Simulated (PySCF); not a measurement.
Gas-phase reaction: Ge3H8 = 3 GeH2 + H2

Energies from PySCF, thermal terms from the rigid-rotor harmonic-oscillator model, ideal gas at 1 bar. † marks an energy on the PBE0/def2-TZVP geometry and frequencies; other levels use their own. CCSD(T) freezes the core. 6-31G* has spherical d functions here. All species are closed-shell singlets. B3LYP is the form with VWN-RPA correlation. Ge: all electrons, no relativistic terms. GeH2: computed as isolated molecules; such fragments, hydroxides, amides, oligomers or adducts are transient or little studied in the gas. CCSD(T) isn't extrapolated to the basis-set limit.

```json
[
 {"level": "B3LYP/def2-TZVP†", "ΔH°(298 K), kJ": "489"},
 {"level": "BLYP/def2-TZVP†", "ΔH°(298 K), kJ": "…"},
 {"level": "CCSD(T)/def2-SVP†", "ΔH°(298 K), kJ": "…"},
 {"level": "HF/6-31G*", "ΔH°(298 K), kJ": "490"},
 {"level": "r2SCAN/def2-TZVP†", "ΔH°(298 K), kJ": "597"}
]
```

Question: What belongs in the gaps?

Answer: 
- BLYP/def2-TZVP†, ΔH°(298 K), kJ: 447
- CCSD(T)/def2-SVP†, ΔH°(298 K), kJ: 541
